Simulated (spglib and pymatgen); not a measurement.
Space group P-6m2 (No. 187); a = b = 16.684 Å, c = 9.322 Å, α = β = 90.00°, γ = 120.00°

| atom | site | symmetry | x | y | z |
|---|---|---|---|---|---|
| Cs | 3k | mm2 | 0.4439 | 0.2219 | 0.5000 |
| Cs | 6n | .m. | 0.0437 | 0.5219 | 0.2175 |
| Cs | 3j | mm2 | 0.2337 | 0.1169 | 0.0000 |
| Cs | 3k | mm2 | 0.1155 | 0.2310 | 0.5000 |
| Cs | 3j | mm2 | 0.2199 | 0.4398 | 0.0000 |
| Cs | 2h | 3m. | 0.3333 | 0.6667 | 0.2021 |
| Cs | 1e | -6m2 | 0.6667 | 0.3333 | 0.0000 |
| O | 3j | mm2 | 0.1722 | 0.5861 | 0.0000 |

### Question
How many optical modes are there at Γ, of which symmetry, and which show in IR and Raman spectra?

### Answer
Point group -6m2, 24 atoms in the primitive cell, 72 modes. Γ = 8A1' + 6A2' + 15E' + A1'' + 9A2'' + 9E''. Acoustic: E' + A2''. IR active: 14E' + 8A2''. Raman active: 8A1' + 14E' + 9E''. Silent: 6A2' + A1''. (Labels as in phonopy's character tables, standard setting.)

Coordinates from mp-561735 of the Materials Project (computed, not measured). (spglib and pymatgen; tolerance 0.01 Å.)
